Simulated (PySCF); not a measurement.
Gas-phase reaction: 2 SbF5 + 3 Cl2 = 2 SbCl3 + 5 F2

Energies from PySCF, thermal terms from the rigid-rotor harmonic-oscillator model, ideal gas at 1 bar. † marks an energy on the PBE0/def2-TZVP geometry and frequencies. MP2 freezes the core. All species are closed-shell singlets. Sb: scalar-relativistic def2 core potential, no spin-orbit coupling. MP2 isn't extrapolated to the basis-set limit.

M06-2X/def2-TZVP† gives ΔH°(298 K) = 1997 kJ.

**Question.** What do MP2/def2-TZVPP†, HF/def2-TZVP†, PBE0/def2-QZVP† give?

**Answer.** MP2/def2-TZVPP†: 1925 kJ; HF/def2-TZVP†: 2000 kJ; PBE0/def2-QZVP†: 1860 kJ. For scale, ΔH°(298 K) is 1997 kJ at this level, 1846 kJ at ωB97M-V/def2-TZVP†, and runs from 1510 to 2000 kJ over the 17 levels computed.
